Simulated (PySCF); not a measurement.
Gas-phase reaction: 2 I2 + SiH2 = SiI4 + H2

Method: PySCF energies (xtb for GFN2) plus ideal-gas RRHO corrections (1 bar). † marks an energy on the PBE0/def2-TZVP geometry and frequencies; other levels use their own. CCSD(T) freezes the core. All species are closed-shell singlets. I: scalar-relativistic def2 core potential, no spin-orbit coupling. CCSD(T) isn't extrapolated to the basis-set limit.

```tsv
level	ΔH°(298 K), kJ
BLYP/def2-TZVP†	(withheld)
CCSD(T)/def2-SVP†	(withheld)
GFN2-xTB	-348
HF/def2-TZVP†	-457
M06-2X/def2-TZVP†	(withheld)
PBE/def2-TZVP†	-509
r2SCAN/def2-TZVP†	(withheld)
ωB97M-V/def2-TZVP†	-521
ωB97X-V/def2-TZVP†	-529
```

Q: What belongs in the gaps?

A: 
- BLYP/def2-TZVP†, ΔH°(298 K), kJ: -438
- CCSD(T)/def2-SVP†, ΔH°(298 K), kJ: -487
- M06-2X/def2-TZVP†, ΔH°(298 K), kJ: -527
- r2SCAN/def2-TZVP†, ΔH°(298 K), kJ: -552
